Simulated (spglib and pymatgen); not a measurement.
Space group P-1 (No. 2); a = 6.074 Å, b = 6.097 Å, c = 8.597 Å, α = 90.26°, β = 90.39°, γ = 90.07°

| atom | site | symmetry | x | y | z |
|---|---|---|---|---|---|
| Ba | 2i | 1 | 0.5050 | 0.5226 | 0.2501 |
| Sr | 2i | 1 | 0.9930 | 0.0320 | 0.2525 |
| Pr | 1c | -1 | 0.0000 | 0.5000 | 0.0000 |
| Pr | 1f | -1 | 0.5000 | 0.0000 | 0.5000 |
| Sb | 1d | -1 | 0.5000 | 0.0000 | 0.0000 |
| Sb | 1g | -1 | 0.0000 | 0.5000 | 0.5000 |
| O | 2i | 1 | 0.2377 | 0.1969 | 0.9561 |
| O | 2i | 1 | 0.2616 | 0.7004 | 0.5280 |
| O | 2i | 1 | 0.7004 | 0.2604 | 0.0362 |
| O | 2i | 1 | 0.1911 | 0.2318 | 0.5421 |
| O | 2i | 1 | 0.5815 | 0.0042 | 0.7708 |
| O | 2i | 1 | 0.0600 | 0.4651 | 0.2703 |

Q: List all atoms of the conventional cell.

A: 20 atoms, in fractional coordinates:

| atom | x | y | z |
|---|---|---|---|
| Ba | 0.4950 | 0.4774 | 0.7500 |
| Ba | 0.5050 | 0.5226 | 0.2500 |
| Sr | 0.0070 | 0.9680 | 0.7475 |
| Sr | 0.9930 | 0.0320 | 0.2525 |
| Pr | 0.0000 | 0.5000 | 0.0000 |
| Pr | 0.5000 | 0.0000 | 0.5000 |
| Sb | 0.5000 | 0.0000 | 0.0000 |
| Sb | 0.0000 | 0.5000 | 0.5000 |
| O | 0.2377 | 0.1969 | 0.9561 |
| O | 0.7623 | 0.8031 | 0.0439 |
| O | 0.2616 | 0.7004 | 0.5280 |
| O | 0.7384 | 0.2996 | 0.4720 |
| O | 0.2996 | 0.7396 | 0.9638 |
| O | 0.7004 | 0.2604 | 0.0362 |
| O | 0.1911 | 0.2318 | 0.5421 |
| O | 0.8089 | 0.7682 | 0.4579 |
| O | 0.4185 | 0.9958 | 0.2292 |
| O | 0.5815 | 0.0042 | 0.7708 |
| O | 0.0600 | 0.4651 | 0.2703 |
| O | 0.9400 | 0.5349 | 0.7297 |

Structure: Materials Project mp-1519366, relaxed with DFT. (spglib and pymatgen; tolerance 0.01 Å.)
